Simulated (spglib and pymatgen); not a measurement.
**CeTlZn: a form to analyse**

CeTlZn: hexagonal, a = 4.8286 Å, b = 4.8286 Å, c = 7.4683 Å, α = 90.00°, β = 90.00°, γ = 120.00°.

Compute d for (3 -2 0) and (1 -1 1) and their interplanar angle.

d(3 -2 0) = 1.581 Å, d(1 -1 1) = 3.649 Å, angle between normals 34.5°; both lie in the zone [-2 -3 -1].

Give the spacings of the planes (0 -1 2) and (1 -2 3) and the angle between them.

d(0 -1 2) = 2.785 Å, d(1 -2 3) = 1.733 Å, angle between normals 21.0°; both lie in the zone [121].

Compute d for (3 3 -1) and (311) and their interplanar angle.

d(3 3 -1) = 0.800 Å, d(311) = 1.146 Å, angle between normals 22.0°; both lie in the zone [2 -3 -3].

Structure: Materials Project mp-1018669, relaxed with DFT. Worked out with spglib and pymatgen to 0.01 Å.
